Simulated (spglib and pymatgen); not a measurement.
```cif
data_C6Dy4Mo4
_chemical_formula_sum 'Dy4 Mo4 C6'
_space_group_name_H-M_alt 'C2/m'
_space_group_IT_number 12
_space_group_name_Hall '-C 2y'
_cell_length_a 11.73780
_cell_length_b 3.33636
_cell_length_c 5.71215
_cell_angle_alpha 90.000
_cell_angle_beta 112.586
_cell_angle_gamma 90.000
loop_
_atom_site_label
_atom_site_type_symbol
_atom_site_symmetry_multiplicity
_atom_site_Wyckoff_symbol
_atom_site_fract_x
_atom_site_fract_y
_atom_site_fract_z
_atom_site_occupancy
Dy1 Dy 4 i 0.39009 0.00000 0.17662 1
Mo1 Mo 4 i 0.15715 0.00000 0.32552 1
C1 C 4 i 0.24912 0.00000 0.73296 1
C2 C 2 a 0.00000 0.00000 0.00000 1
```

**Question.** List the strongest reflections for Cu Kα radiation (λ = 1.54184 Å).

**Answer.** Simulated powder pattern, Cu Kα, λ = 1.54184 Å (kinematic, ideal powder, no thermal factors, no anomalous dispersion; the 30 strongest lines at most, above 1 %, up to 2θ = 90°):

```json
[
 {"2θ (°)": "27.77", "d (Å)": "3.213", "I/Imax (%)": "17", "hkl": "(201)"},
 {"2θ (°)": "27.98", "d (Å)": "3.189", "I/Imax (%)": "13", "hkl": "(110)"},
 {"2θ (°)": "30.77", "d (Å)": "2.906", "I/Imax (%)": "28", "hkl": "(-4 0 1)"},
 {"2θ (°)": "31.09", "d (Å)": "2.876", "I/Imax (%)": "16", "hkl": "(-1 1 1)"},
 {"2θ (°)": "31.52", "d (Å)": "2.839", "I/Imax (%)": "39", "hkl": "(-2 0 2)"},
 {"2θ (°)": "33.06", "d (Å)": "2.709", "I/Imax (%)": "43", "hkl": "(400)"},
 {"2θ (°)": "34.00", "d (Å)": "2.637", "I/Imax (%)": "25", "hkl": "(002)"},
 {"2θ (°)": "34.47", "d (Å)": "2.602", "I/Imax (%)": "100", "hkl": "(111)"},
 {"2θ (°)": "36.16", "d (Å)": "2.484", "I/Imax (%)": "94", "hkl": "(-3 1 1)"},
 {"2θ (°)": "37.35", "d (Å)": "2.408", "I/Imax (%)": "14", "hkl": "(-4 0 2)"},
 {"2θ (°)": "43.36", "d (Å)": "2.087", "I/Imax (%)": "12", "hkl": "(-3 1 2)"},
 {"2θ (°)": "43.56", "d (Å)": "2.078", "I/Imax (%)": "23", "hkl": "(202)"},
 {"2θ (°)": "48.97", "d (Å)": "1.860", "I/Imax (%)": "8.0", "hkl": "(-6 0 2)"},
 {"2θ (°)": "50.19", "d (Å)": "1.818", "I/Imax (%)": "22", "hkl": "(510)"},
 {"2θ (°)": "55.05", "d (Å)": "1.668", "I/Imax (%)": "18", "hkl": "(020)"},
 {"2θ (°)": "55.85", "d (Å)": "1.646", "I/Imax (%)": "20", "hkl": "(-3 1 3)"},
 {"2θ (°)": "56.88", "d (Å)": "1.619", "I/Imax (%)": "11", "hkl": "(-1 1 3)"},
 {"2θ (°)": "58.83", "d (Å)": "1.570", "I/Imax (%)": "16", "hkl": "(511)"},
 {"2θ (°)": "63.22", "d (Å)": "1.471", "I/Imax (%)": "13", "hkl": "(113)"},
 {"2θ (°)": "63.25", "d (Å)": "1.470", "I/Imax (%)": "14", "hkl": "(-7 1 2)"},
 {"2θ (°)": "64.06", "d (Å)": "1.453", "I/Imax (%)": "9.3", "hkl": "(-8 0 1)"},
 {"2θ (°)": "64.40", "d (Å)": "1.447", "I/Imax (%)": "6.9", "hkl": "(-4 2 1)"},
 {"2θ (°)": "64.83", "d (Å)": "1.438", "I/Imax (%)": "10", "hkl": "(-2 2 2)"},
 {"2θ (°)": "65.74", "d (Å)": "1.421", "I/Imax (%)": "12", "hkl": "(420)"},
 {"2θ (°)": "66.20", "d (Å)": "1.412", "I/Imax (%)": "8.0", "hkl": "(-2 0 4)"},
 {"2θ (°)": "66.30", "d (Å)": "1.410", "I/Imax (%)": "7.0", "hkl": "(022)"},
 {"2θ (°)": "72.69", "d (Å)": "1.301", "I/Imax (%)": "9.8", "hkl": "(222)"},
 {"2θ (°)": "80.74", "d (Å)": "1.190", "I/Imax (%)": "6.3", "hkl": "(-7 1 4)"},
 {"2θ (°)": "85.79", "d (Å)": "1.133", "I/Imax (%)": "8.3", "hkl": "(910)"},
 {"2θ (°)": "89.41", "d (Å)": "1.096", "I/Imax (%)": "7.8", "hkl": "(-8 2 1)"}
]
```

The structure is the DFT-relaxed one (GGA, GGA+U or r2SCAN) of Materials Project entry mp-1025363. By spglib and pymatgen, symprec 0.01 Å.
